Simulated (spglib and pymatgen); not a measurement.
HfPd$_{5}$: orthorhombic, a = 3.9943 Å, b = 11.7243 Å, c = 3.9886 Å, α = 90.00°, β = 90.00°, γ = 90.00°.

Q: Give the spacings of the planes (302) and (3 -1 3) and the angle between them.

A: d(302) = 1.107 Å, d(3 -1 3) = 0.938 Å, angle between normals 12.2°; both lie in the zone [2 -3 -3].

Q: Compute d for (133) and (2 1 -1) and their interplanar angle.

A: d(133) = 1.200 Å, d(2 1 -1) = 1.765 Å, angle between normals 95.0°; both lie in the zone [-6 7 -5].

Q: Compute d for (3 -1 -1) and (212) and their interplanar angle.

A: d(3 -1 -1) = 1.256 Å, d(212) = 1.401 Å, angle between normals 64.7°; both lie in the zone [-1 -8 5].

Structure: Materials Project mp-865166, relaxed with DFT. Analysis: spglib and pymatgen, 0.01 Å.
